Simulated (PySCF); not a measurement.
Gas-phase reaction: Al₂H₆ + AlCl₂NH₂ = AlH₃.NH₃ + 2 AlH + 2 Cl

Method: PySCF energies plus ideal-gas RRHO corrections (1 bar). † marks an energy on the PBE0/def2-TZVP geometry and frequencies; other levels use their own. MP2 freezes the core. 6-31G* has spherical d functions here. Open shells (unrestricted): Cl (multiplicity 2, electronic degeneracy 6); the rest are closed-shell singlets. Spin-orbit splitting is ignored; it lowers the true energy and changes the entropy of Cl. B3LYP is the form with VWN-RPA correlation. Adducts (AlH₃.NH₃) have no counterpoise correction, and HF, PBE, BLYP, B3LYP and PBE0 lack dispersion. Al₂H₆, AlCl₂NH₂, AlH₃.NH₃: computed as isolated molecules; such fragments, hydroxides, amides, oligomers or adducts are transient or little studied in the gas. MP2 isn't extrapolated to the basis-set limit; its ΔH°(298 K) is 1062.2 kJ in def2-SVP and 1129.3 kJ in def2-TZVPP. The harmonic model lacks anharmonicity and excited electronic states, which grow with temperature; levels with a mode under 35 cm⁻¹ are left out.

ΔH° and ΔS° at 298 K: B3LYP/6-31G* 995 kJ, 383 J/K; HF/def2-TZVP† 902 kJ, 384 J/K; MP2/def2-TZVPP† 1129 kJ, 384 J/K.

Question: With the heat capacities included, give log10 K (1 bar) at 500, 1200, 1400, 1600, 2500 K from B3LYP/6-31G*, HF/def2-TZVP†, MP2/def2-TZVPP†.

Answer: 
| T (K) | B3LYP/6-31G* | HF/def2-TZVP† | MP2/def2-TZVPP† |
|---|---|---|---|
| 500 | -83.9 | -74.2 | -97.9 |
| 1200 | -23.5 | -19.4 | -29.3 |
| 1400 | -17.4 | -13.9 | -22.3 |
| 1600 | -12.8 | -9.7 | -17.2 |
| 2500 | -1.4 | 0.6 | -4.2 |
